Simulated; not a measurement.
H4Si2, SMILES `[SiH2]=[SiH2]` (lower singlet) (charge 0, multiplicity 1). This singlet lies 1.08 eV below the relaxed triplet at the level composite: frozen-core CCSD(T) with HF/cc-pVQZ and the correlation energy extrapolated as X^-3 from cc-pVTZ and cc-pVQZ, plus CCSDT(Q) minus CCSD(T) in cc-pVDZ // B3LYP-D3(BJ)/def2-TZVP.

Method: frozen-core fic-MRCISD+Q@CASSCF(2e,2o)/cc-pVTZ // B3LYP-D3(BJ)/def2-TZVP.

Input for the program:
```yaml
crystal:
  periodic: [false, false, false]
  atoms:
    - { symbol: Si, position_ang: [1.076071, -0.083147, -0.026164] }
    - { symbol: Si, position_ang: [-1.07606, 0.08313, 0.026164] }
    - { symbol: H, position_ang: [1.850841, 0.193051, 1.202558] }
    - { symbol: H, position_ang: [1.800252, 0.311231, -1.253496] }
    - { symbol: H, position_ang: [-1.800258, -0.311224, 1.253496] }
    - { symbol: H, position_ang: [-1.850846, -0.19304, -1.202556] }
basis:
  gaussian: { orbitals: cc-pVTZ }
correlation:
  method: fic_mrcisd_q
  active_space: { window: { electrons: 2, orbitals: 2 } }
```

Output:

```
Functional definition: HF
711 factors; integrals over basis functions are off by at most 7.0e-4 eV
mean field evaluation 1: about -15785.4397 eV, gradient 1.2e1 eV
mean field evaluation 2: about -15785.4448 eV, gradient 1.2e1 eV
mean field evaluation 4: about -15786.3929 eV, gradient 4.8e-1 eV
mean field evaluation 8: about -15786.3947 eV, gradient 6.8e-4 eV
mean field -15786.39471414 eV, -580.1393053422 hartree, gradient 6.3e-6 eV, S^2 0.000000; 0 other end points of the search recorded, 0 dependent functions left out; unrestricted orbitals would lower it
reference -15786.39471414 eV, -580.1393053422 hartree; 16, 16 occupied and 108, 108 virtual orbitals, 711 factors
state -15787.07807593 eV, -580.1644184244 hartree
contracted CI cycle   1: correlation 0.00000000 eV, 0.0000000000 hartree, residual 2.16e1 eV
contracted CI cycle   2: correlation -6.41580210 eV, -0.2357763785 hartree, residual 3.24e0 eV
contracted CI cycle   3: correlation -6.57559603 eV, -0.2416486971 hartree, residual 7.39e-1 eV
contracted CI cycle   4: correlation -6.58414296 eV, -0.2419627908 hartree, residual 2.01e-1 eV
contracted CI cycle   5: correlation -6.58482597 eV, -0.2419878912 hartree, residual 5.85e-2 eV
contracted CI cycle   6: correlation -6.58488525 eV, -0.2419900697 hartree, residual 1.83e-2 eV
contracted CI cycle   7: correlation -6.58489054 eV, -0.2419902639 hartree, residual 5.23e-3 eV
contracted CI cycle   8: correlation -6.58489099 eV, -0.2419902803 hartree, residual 1.63e-3 eV
contracted CI cycle   9: correlation -6.58489103 eV, -0.2419902819 hartree, residual 5.12e-4 eV
state -15787.07807593 eV, -580.1644184244 hartree; corrected -15794.50416585 eV, -580.4373221954 hartree
Total energy: -15794.50416585 eV, -580.4373221954 hartree
```
